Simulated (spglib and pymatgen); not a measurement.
Tl2NiF4 in I4/mmm

Space group I4/mmm (No. 139); a = b = 4.052 Å, c = 13.887 Å, α = β = γ = 90.00°

```tsv
atom	site	symmetry	x	y	z
Tl	4e	4mm	0.0000	0.0000	0.3504
Ni	2a	4/mmm	0.0000	0.0000	0.0000
F	4e	4mm	0.0000	0.0000	0.1427
F	4c	mmm.	0.0000	0.5000	0.0000
```

**Question.** How many optical modes are there at Γ, of which symmetry, and which show in IR and Raman spectra?

**Answer.** Point group 4/mmm, 7 atoms in the primitive cell, 21 modes. Γ = 2A1g + 2Eg + 4A2u + B2u + 5Eu. Acoustic: A2u + Eu. IR active: 3A2u + 4Eu. Raman active: 2A1g + 2Eg. Silent: B2u. (Labels as in phonopy's character tables, standard setting.)

The structure is the DFT-relaxed one (GGA, GGA+U or r2SCAN) of Materials Project entry mp-1206532. By spglib and pymatgen, symprec 0.01 Å.
